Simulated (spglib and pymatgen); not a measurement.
**TcRh₃: a form to analyse**

Space group P6₃/mmc (No. 194); a = 5.435 Å, b = 5.435 Å, c = 4.321 Å, α = 90.00°, β = 90.00°, γ = 120.00°

| atom | site | symmetry | x | y | z |
|---|---|---|---|---|---|
| Tc | 2d | -6m2 | 0.6667 | 0.3333 | 0.2500 |
| Rh | 6h | mm2 | 0.1684 | 0.3368 | 0.2500 |

### Question
List the spots of the zero-order Laue zone for the beam along [011].

### Answer
one of each Friedel pair, out to 0.87 1/Å (kinematic intensities, thin crystal, no double diffraction; above 0.5 % of the strongest):

```json
[
 {"hkl": "200", "g (1/Å)": "0.425", "d (Å)": "2.353", "I (%)": "100"},
 {"hkl": "2 -2 2", "g (1/Å)": "0.628", "d (Å)": "1.591", "I (%)": "50"},
 {"hkl": "0 2 -2", "g (1/Å)": "0.628", "d (Å)": "1.591", "I (%)": "50"},
 {"hkl": "400", "g (1/Å)": "0.850", "d (Å)": "1.177", "I (%)": "25"},
 {"hkl": "4 -2 2", "g (1/Å)": "0.869", "d (Å)": "1.150", "I (%)": "94"},
 {"hkl": "2 2 -2", "g (1/Å)": "0.869", "d (Å)": "1.150", "I (%)": "94"}
]
```

Coordinates from mp-867352 of the Materials Project (computed, not measured). Worked out with spglib and pymatgen to 0.01 Å.
